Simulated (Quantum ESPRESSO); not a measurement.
# E(M) of Ni2H

Wanted: E(M) for Ni2H from a parallel start.

Main program and level: Quantum ESPRESSO 7.5; PBE; plane waves with SSSP 1.3 efficiency PBE potentials, no spin-orbit coupling.

Report form: the programs' logs are mostly left out.

## 1. Set-up

The structure is trigonal, space group P-3m1 (No. 164). Conventional cell: a = 2.643 Å, b = 2.643 Å, c = 4.308 Å, α = 90.00°, β = 90.00°, γ = 120.00°. Nearest to Ni lie 3 H at 1.83 Å. Nearest to H lie 6 Ni at 1.83 Å. Farther neighbours are not listed.

The cell comes from the Crystallography Open Database.

## 2. No moment imposed

File pw.in:

```
&CONTROL
  calculation = 'scf'
  prefix = 'pwscf'
  outdir = './tmp'
  pseudo_dir = './pseudo'
  disk_io = 'nowf'
/
&SYSTEM
  ibrav = 0
  nat = 3
  ntyp = 2
  ecutwfc = 60
  ecutrho = 480
  nbnd = 27
  occupations = 'smearing'
  smearing = 'fd'
  degauss = 0.00734986
  nspin = 2
  starting_magnetization(1) = 0.0556
  starting_magnetization(2) = 0
/
&ELECTRONS
  conv_thr = 6d-09
  electron_maxstep = 150
  mixing_beta = 0.3
/
ATOMIC_SPECIES
Ni     58.6934 ni_pbe_v1.4.uspp.F.UPF
H       1.0080 H.pbe-rrkjus_psl.1.0.0.UPF
CELL_PARAMETERS bohr
   4.9945461474    0.0000000000    0.0000000000
  -2.4972730737    4.3254038440    0.0000000000
   0.0000000000    0.0000000000    8.1409401449
ATOMIC_POSITIONS crystal
Ni      0.3333333333    0.6666666667    0.2330000000
Ni      0.6666666667    0.3333333333    0.7670000000
H       0.0000000000    0.0000000000    0.0000000000
K_POINTS automatic
12 12 6 1 1 1
```

Launch:

```sh
OMP_NUM_THREADS=1 mpirun -n 2 pw.x -nk 2 -in pw.in > pw.out
```

The job ended after 2.5 min (2 MPI ranks of Arm Neoverse V2, shared host; peak memory 0.41 GiB).

Spin moment in the atom's sphere by atom:

```
atom  spin moment in the atom's sphere (μB)
 Ni1                                  0.268
 Ni2                                  0.268
  H3                                 -0.006
```

Numbers from this step:

* smearing term TS: 0.1291 eV
* magnetization: 0.52 μB
* absolute magnetization: 0.598 μB
* final state: ferromagnetic

## 3. Moment fixed at 0 μB

The two spin channels are filled to separate Fermi energies, so that the total moment meets the target. Half of the up one less the down one is the slope dE/dM.

pw.in: that of step 2 with these lines changed.

```diff
@@ -18,4 +18,5 @@
   nspin = 2
-  starting_magnetization(1) = 0.0556
+  starting_magnetization(1) = 0.0028
   starting_magnetization(2) = 0
+  tot_magnetization = 0
 /
```

The job ended after 2 min (2 MPI ranks; peak memory 0.42 GiB; 4 min of CPU time).

This step gave:

| Property | Result |
| --- | --- |
| magnetization | 0 μB |
| absolute magnetization | 0 μB |
| half the difference of the two Fermi energies | 0 meV |
| largest moment | 0 μB |

## 4. Moment fixed at 0.287 μB

pw.in: that of step 3 with these lines changed.

```diff
@@ -18,5 +18,5 @@
   nspin = 2
-  starting_magnetization(1) = 0.0028
+  starting_magnetization(1) = 0.008
   starting_magnetization(2) = 0
-  tot_magnetization = 0
+  tot_magnetization = 0.287
 /
```

The job ended after 2.2 min (2 MPI ranks; peak memory 0.41 GiB).

Spin moment in the atom's sphere by atom:

| atom | spin moment in the atom's sphere (μB) |
| --- | --- |
| Ni1 | 0.149 |
| Ni2 | 0.149 |
| H3 | -0.004 |

This step gave:

```yaml
magnetization: 0.287 μB
absolute_magnetization: 0.334 μB
half_the_difference_of_the_two_fermi_energies: -9.3 meV
```

## 5. Moment fixed at 0.573 μB

pw.in: that of step 4 with these lines changed.

```diff
@@ -18,5 +18,5 @@
   nspin = 2
-  starting_magnetization(1) = 0.008
+  starting_magnetization(1) = 0.0159
   starting_magnetization(2) = 0
-  tot_magnetization = 0.287
+  tot_magnetization = 0.573
 /
```

The job ended after 2.2 min (2 MPI ranks; peak memory 0.48 GiB).

This step gave:

| Item | Value |
| --- | --- |
| magnetization | 0.573 μB |
| absolute magnetization | 0.657 μB |
| half the difference of the two Fermi energies | 5.5 meV |
| largest moment | 0.2943 μB |

## 6. E(M)

The runs not shown differ in the target, the start and the number of states alone. The point at 0.52 μB is the free run, entered with slope zero.

Table of energy over the lowest by total spin moment:

| total spin moment (μB a cell) | energy over the lowest (meV a cell) |
| --- | --- |
| 0.000 | 3.14 |
| 0.287 | 1.52 |
| 0.520 | 0 |
| 0.573 | 0.137 |
| 0.860 | 8.66 |
| 1.146 | 38.9 |
| 1.433 | 105 |
| 1.720 | 219 |

The dE/dM by total spin moment:

```
total spin moment (μB a cell)  dE/dM (meV/μB)
                        0.000         -0.0167
                        0.287           -9.27
                        0.520               0
                        0.573            5.47
                        0.860            60.9
                        1.146             159
                        1.433             308
                        1.720             493
```

Table of largest site moment by total spin moment:

```
total spin moment (μB a cell)  largest site moment (μB)
                        0.000                    1.2e-5
                        0.287                     0.149
                        0.520                     0.267
                        0.573                     0.294
                        0.860                     0.435
                        1.146                     0.567
                        1.433                     0.693
                        1.720                     0.809
```

## 7. Results

```json
{
 "moment of the free run": "0.52 μB a cell",
 "energy at zero total moment": "3.14 meV a cell over the lowest",
 "ΔE/ΔM² from the lowest point to 0.86 and to 0.29 μB": "75 and 28 meV/μB²"
}
```

**Reading.** At zero total moment the site moments vanish, so the 3.1 meV a cell is the energy of forming them. The points show one minimum alone. All runs start parallel; opposed orders may lie lower. Energies are free energies at an electronic temperature of 1160 K, which lowers moments and differences where the moments are itinerant.

[Logs and program files are shortened in this print: banners, set-up blocks, solver, clock and traceback lines can be left out without a mark of their own.]

[Logs are printed without paths, hosts, clocks, repeated set-up lines and the standing remarks that a program may print on its own settings, such as how far it seeks lower states.]

[Hosts, paths, dates, database ids (printed as entryN), source tags and the programs' standing remarks are cut or masked in the printed files.]

[Where a cell is said to come from a database of computed structures, the database is the Materials Project.]
